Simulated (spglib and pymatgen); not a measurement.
Film: Co2SnO4, Imma (No. 74), a = 5.9768 Å, b = 6.2204 Å, c = 8.7109 Å, α = β = γ = 90.00°.

Substrate: Cu, Fm-3m (No. 225), a = b = c = 3.5774 Å, α = β = γ = 90.00°; face (110).

**Question.** How well do low-index faces of Co2SnO4 match Cu (110)? Give a small common cell within about 3 % in length and 1 % in angle.

**Answer.** Several could match; the one computed here: lattice matching after Zur and McGill, cells up to 250 Å², about 3 % in length and 1 % in angle, strain as put on the film; geometry alone, chemistry at the interface ignored.

```json
[
 {"film face": "(100)", "film meshes": "1", "substrate meshes": "6", "area (Å²)": "54.3", "side 1 (Å)": "6.20", "side 2 (Å)": "8.76", "angle (°)": "90.0", "strain 1 (%)": "-0.4", "strain 2 (%)": "+0.6"},
 {"film face": "(010)", "film meshes": "none", "substrate meshes": "–", "area (Å²)": "–", "side 1 (Å)": "–", "side 2 (Å)": "–", "angle (°)": "–", "strain 1 (%)": "–", "strain 2 (%)": "–"},
 {"film face": "(001)", "film meshes": "3", "substrate meshes": "12", "area (Å²)": "108.6", "side 1 (Å)": "6.20", "side 2 (Å)": "17.53", "angle (°)": "90.0", "strain 1 (%)": "-0.4", "strain 2 (%)": "-2.3"},
 {"film face": "(110)", "film meshes": "5", "substrate meshes": "21", "area (Å²)": "190.0", "side 1 (Å)": "6.20", "side 2 (Å)": "30.67", "angle (°)": "90.0", "strain 1 (%)": "+1.1", "strain 2 (%)": "+0.1"}
]
```

Cu: Coordinates from mp-30 of the Materials Project (computed, not measured).

Coordinates from mp-36028 of the Materials Project (computed, not measured). Worked out with spglib and pymatgen to 0.01 Å.
